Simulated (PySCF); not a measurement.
Gas-phase reaction: Ge(CH3)4 + 2 Si(CH3)4 ⇌ H3SiGeH3 + (CH3)3Si + 3 C3H7 (n-propyl)

Method: PySCF energies plus ideal-gas RRHO corrections (1 bar). † marks an energy on the PBE0/def2-TZVP geometry and frequencies; other levels use their own. MP2 freezes the core. 6-31G* has spherical d functions here. Open shells (unrestricted): (CH3)3Si (multiplicity 2), C3H7 (n-propyl) (multiplicity 2); the rest are closed-shell singlets. B3LYP is the form with VWN-RPA correlation. Ge: all electrons, no relativistic terms. No R ln 2 is added for the mirror-image form of C3H7 (n-propyl). (CH3)3Si: computed as isolated molecules; such fragments, hydroxides, amides, oligomers or adducts are transient or little studied in the gas. MP2 isn't extrapolated to the basis-set limit; its ΔH°(298 K) is 932.8 kJ in def2-SVP and 1035.2 kJ in def2-TZVPP. The harmonic model lacks anharmonicity and excited electronic states, which grow with temperature; levels with a mode under 35 cm⁻¹ are left out. Internal rotation in Ge(CH3)4, Si(CH3)4, H3SiGeH3, (CH3)3Si, C3H7 (n-propyl) is treated as a harmonic vibration of one conformer, which makes the entropy rough.

ΔH° and ΔS° at 298 K: B3LYP/def2-TZVP† 882 kJ, 404 J/K; HF/6-31G* 663 kJ, 399 J/K; MP2/def2-SVP† 933 kJ, 404 J/K.

With the heat capacities included, give log10 K (1 bar) at 600, 800, 1200, 1400, 2500 K from B3LYP/def2-TZVP†, HF/6-31G*, MP2/def2-SVP†.


| T (K) | B3LYP/def2-TZVP† | HF/6-31G* | MP2/def2-SVP† |
|---|---|---|---|
| 600 | -56.0 | -37.2 | -60.4 |
| 800 | -37.0 | -22.9 | -40.3 |
| 1200 | -18.2 | -8.8 | -20.4 |
| 1400 | -12.8 | -4.8 | -14.7 |
| 2500 | 1.1 | 5.5 | 0.0 |
